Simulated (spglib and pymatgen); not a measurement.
Space group P4/nmm, origin choice 1 (No. 129); a = b = 4.671 Å, c = 10.752 Å, α = β = γ = 90.00°

| atom | site | symmetry | x | y | z |
|---|---|---|---|---|---|
| Sr | 2c | 4mm | 0.0000 | 0.5000 | 0.2408 |
| Sb | 2b | -4m2 | 0.5000 | 0.5000 | 0.5000 |
| Sb | 2c | 4mm | 0.5000 | 0.0000 | 0.1259 |
| Pd | 2a | -4m2 | 0.0000 | 0.0000 | 0.0000 |
| Pd | 2c | 4mm | 0.5000 | 0.0000 | 0.3722 |

**Question.** Which lines does a powder of this crystal give with Cu Kα radiation (λ = 1.54184 Å)?

**Answer.** Simulated powder pattern, Cu Kα, λ = 1.54184 Å (kinematic, ideal powder, no thermal factors, no anomalous dispersion; the 30 strongest lines at most, above 1 %, up to 2θ = 90°):

```tsv
2θ (°)	d (Å)	I/Imax (%)	hkl
16.49	5.376	23	(002)
20.73	4.284	17	(101)
26.99	3.303	5.7	(110)
31.46	2.843	59	(103)
31.80	2.814	100	(112)
33.33	2.688	1.6	(004)
38.55	2.336	85	(200)
42.19	2.142	8.1	(202)
43.40	2.085	56	(114)
44.16	2.051	4.4	(211)
46.49	1.953	21	(105)
50.57	1.805	30	(213)
50.96	1.792	1.6	(006)
51.86	1.763	1.7	(204)
55.65	1.651	28	(220)
58.46	1.579	3.0	(222)
58.61	1.575	14	(116)
61.93	1.498	18	(215)
65.34	1.428	6.8	(303)
65.54	1.424	24	(312)
65.67	1.422	2.9	(206)
70.00	1.344	6.7	(008)
73.10	1.295	22	(314)
75.36	1.261	4.9	(305)
78.51	1.218	8.0	(323)
78.81	1.214	1.7	(226)
82.62	1.168	8.9	(400)
82.87	1.165	17	(208)
85.12	1.140	9.8	(316)
88.01	1.110	6.8	(325)
```

The structure is the DFT-relaxed one (GGA, GGA+U or r2SCAN) of Materials Project entry mp-8468. Analysis: spglib and pymatgen, 0.01 Å.
